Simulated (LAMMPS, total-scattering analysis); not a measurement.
**Heating fcc Al: displacement factors, expansion and melting**

The crystal is built from its structure type, relaxed with the potential and heated at zero pressure by classical molecular dynamics (LAMMPS) with the Finnis-Sinclair Al potential (Mendelev, file Al_mm.eam.fs of the LAMMPS distribution); 500 atoms (Al 100.0 atom %). Uiso is the variance of an atom's position about its mean, per direction. The dynamics are classical, so there is no zero-point motion. Distances and their variances come from the pair functions; G(r) = 4πrρ₀[g(r) − 1], where it appears, has X-ray or neutron weights and the resolution of a Lorch transform up to 20 Å⁻¹. All values are simulated. An empirical potential describes the real material only near what it was fitted to; melting points and liquid densities can be off by several percent.

A short relaxation of cell and atoms comes first; the barostat, one for each edge, then takes the cell to the potential's own size.

cell.lmp:

```
fcc Al

4 atoms
1 atom types

0 4.05000 xlo xhi
0 4.05000 ylo yhi
0 4.05000 zlo zhi

Masses

1 26.9815  # Al

Atoms # atomic

1 1 0.00000 0.00000 0.00000
2 1 0.00000 2.02500 2.02500
3 1 2.02500 0.00000 2.02500
4 1 2.02500 2.02500 0.00000
```

The input, in.lmp:

```
# heating of fcc Al
units metal
atom_style atomic
boundary p p p
read_data cell.lmp
replicate 5 5 5
pair_style eam/fs
pair_coeff * * Al_mm.eam.fs Al
neigh_modify delay 0 every 1 check yes
thermo_style custom step time temp pe press density lx ly lz
thermo_modify norm yes
timestep 0.001
thermo 100
fix br all box/relax aniso 0.0
minimize 1e-8 1e-6 500 5000
unfix br
reset_timestep 0
velocity all create 200 162 mom yes dist gaussian
thermo 1500
fix md all npt temp 100 100 0.1 aniso 0 0 1
run 3000 post no
unfix md
print "== production at 100 K"
dump d all custom 200 s0.traj id type xu yu zu
dump_modify d sort id format float %.3f
thermo 125
fix md all npt temp 100 100 0.1 aniso 0 0 1
run 5000 post no
unfix md
undump d
[... 4 more blocks of the same form, at 300 K, 470 K, 610 K and 750 K ...]
thermo 1000
fix md all npt temp 750 1340 0.1 aniso 0 0 1
run 2000 post no
unfix md
thermo 1500
fix md all npt temp 1340 1340 0.1 aniso 0 0 1
run 3000 post no
unfix md
print "== production at 1340 K"
dump d all custom 200 s5.traj id type xu yu zu
dump_modify d sort id format float %.3f
thermo 125
fix md all npt temp 1340 1340 0.1 aniso 0 0 1
run 5000 post no
unfix md
undump d
```

```console
$ lmp -in in.lmp -log none -nocite
```

```text
[a thinned log: between the lines shown up to 5 are left out unmarked, longer gaps are marked]
LAMMPS (22 Jul 2025 - Update 4)
Reading data file ...
  orthogonal box = (0 0 0) to (4.05 4.05 4.05)
  4 atoms
  orthogonal box = (0 0 0) to (20.25 20.25 20.25)
  500 atoms
WARNING: Energy due to 3 extra global DOFs will be included in minimizer energies
   Step          Time           Temp          PotEng         Press         Density           Lx             Ly             Lz
         0   0              0             -3.410608      -2684.4625      2.697806       20.25          20.25          20.25
        13   0.013          0             -3.410657      -0.013655178    2.7073009      20.226299      20.226299      20.226299
Loop time of 0.0163671 s on 1 MPI rank(s) for 13 steps with 500 atoms
Minimization stats:
  Stopping criterion = energy tolerance
  Energy initial, next-to-last, final =
     -3.41060803991735   -3.4106569537153   -3.4106569537184
[... 7 lines left out ...]
== production at 100 K (one thermo line in eight is kept)
      7000   7              108.31583     -3.3982518     -1138.3271      2.6830035      20.305874      20.265045      20.29062
[... 13 lines left out ...]
== production at 300 K (one thermo line in eight is kept)
[... 13 lines left out ...]
   Step          Time           Temp          PotEng         Press         Density           Lx             Ly             Lz
== production at 470 K (one thermo line in eight is kept)
[... 18 lines left out ...]
== production at 610 K (one thermo line in eight is kept)
     34000   34             628.75935     -3.3256924     -1316.927       2.5945581      20.423462      20.477818      20.644737
[... 13 lines left out ...]
     42000   42             772.55841     -3.2989609     -3423.4679      2.5571177      20.606111      20.655815      20.582432
== production at 750 K (one thermo line in eight is kept)
[... 10 lines left out ...]
     49000   49             1007.2895     -3.2462478     -5367.9         2.4948011      20.912132      20.646332      20.797381
[... 6 lines left out ...]
     53000   53             1311.3651     -3.091412       1061.2494      2.3135623      20.271632      22.225775      21.491116
Loop time of 2.72253 s on 1 MPI rank(s) for 3000 steps with 500 atoms
== production at 1340 K (one thermo line in eight is kept)
   Step          Time           Temp          PotEng         Press         Density           Lx             Ly             Lz
     53000   53             1311.3651     -3.091412       1061.2494      2.3135623      20.271632      22.225775      21.491116
     54000   54             1350.7782     -3.0742054      33.208369      2.3017427      19.544383      22.750234      21.888761
     55000   55             1287.7986     -3.0870509      6624.5951      2.3352318      19.239131      21.908755      22.758973
     56000   56             1403.4639     -3.0809804      997.44532      2.3031936      20.075164      20.733599      23.368001
     57000   57             1254.1876     -3.0692277      4971.5791      2.3063001      19.392736      20.704685      24.191471
     58000   58             1324.9908     -3.0636594     -411.0901       2.2785812      19.1161        21.559282      23.855455
Loop time of 4.60479 s on 1 MPI rank(s) for 5000 steps with 500 atoms
```

Run time: 56 s on 1 thread of Arm Neoverse V1 (shared host), peak memory 0.1 GiB.

| T (K) | state | cell edges (Å) | Uiso Al (Å²) | Al–Al mean (Å) | its variance (Å²) | density (g/cm³) |
| --- | --- | --- | --- | --- | --- | --- |
| 100 | crystalline | 4.056 | 0.0032 | 2.870 | 0.0043 | 2.687 |
| 300 | crystalline | 4.075 | 0.0098 | 2.888 | 0.0133 | 2.648 |
| 470 | crystalline | 4.089 | 0.0164 | 2.901 | 0.0215 | 2.622 |
| 610 | crystalline | 4.102 | 0.0226 | 2.915 | 0.0302 | 2.597 |
| 750 | crystalline | 4.117 | 0.0314 | 2.930 | 0.0401 | 2.568 |
| 1340 | liquid | - | - | - | - | 2.290 |

In the harmonic range U = 3ħ²T/(M k θ²), a line through the origin. The rows at 100 and 300 K give, as effective values by element: Al 3.26×10⁻⁵ Å²/K, θ = 407 K. At 300 K the first Al–Al peak has variance 0.0133 Å², against 0.0196 Å² for independent atoms: neighbours move together (and where motion is anisotropic, less along the bond than Uiso suggests), which is what the δ₁ term models in PDF fits at high temperature. The mean volume expansion between 100 and 750 K is 71×10⁻⁶ K⁻¹. At 750 K, B = 8π²U = 2.48 Å² for Al, which damps this element's own term in Bragg intensity at Q = 6 Å⁻¹ to 32 %, and √(3U) is 0.11 of its nearest peak distance (Al–Al, 2.86 Å). By 1340 K the order is gone and the mean density is 2.290 g/cm³, which averages over the melting if that fell inside the sampled stretch; a perfect periodic crystal superheats, so the model's melting point lies below the temperature at which it collapsed.

[Logs are printed without paths, hosts, clocks, repeated set-up lines and the standing remarks that a program may print on its own settings, such as how far it seeks lower states.]
